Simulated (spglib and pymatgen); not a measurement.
# Sm4Bi3 in I-43d

Space group I-43d (No. 220); a = b = c = 9.552 Å, α = β = γ = 90.00°

```
atom  site  symmetry       x       y       z
----  ----  --------  ------  ------  ------
Sm     16c       .3.  0.1783  0.1783  0.1783
Bi     12b      -4..  0.1250  0.5000  0.2500
```

Task: Generate every atomic position in the conventional cell.

Result: 28 atoms, in fractional coordinates:

```csv
atom,x,y,z
Sm,0.0717,0.4283,0.5717
Sm,0.0717,0.5717,0.9283
Sm,0.1783,0.1783,0.1783
Sm,0.1783,0.8217,0.3217
Sm,0.3217,0.1783,0.8217
Sm,0.3217,0.8217,0.6783
Sm,0.4283,0.4283,0.4283
Sm,0.4283,0.5717,0.0717
Sm,0.5717,0.0717,0.4283
Sm,0.5717,0.9283,0.0717
Sm,0.6783,0.3217,0.8217
Sm,0.6783,0.6783,0.6783
Sm,0.8217,0.3217,0.1783
Sm,0.8217,0.6783,0.3217
Sm,0.9283,0.0717,0.5717
Sm,0.9283,0.9283,0.9283
Bi,0.0000,0.2500,0.8750
Bi,0.0000,0.7500,0.6250
Bi,0.1250,0.5000,0.2500
Bi,0.2500,0.1250,0.5000
Bi,0.2500,0.8750,0.0000
Bi,0.3750,0.5000,0.7500
Bi,0.5000,0.2500,0.1250
Bi,0.5000,0.7500,0.3750
Bi,0.6250,0.0000,0.7500
Bi,0.7500,0.3750,0.5000
Bi,0.7500,0.6250,0.0000
Bi,0.8750,0.0000,0.2500
```

Coordinates from mp-23283 of the Materials Project (computed, not measured). (spglib and pymatgen; tolerance 0.01 Å.)
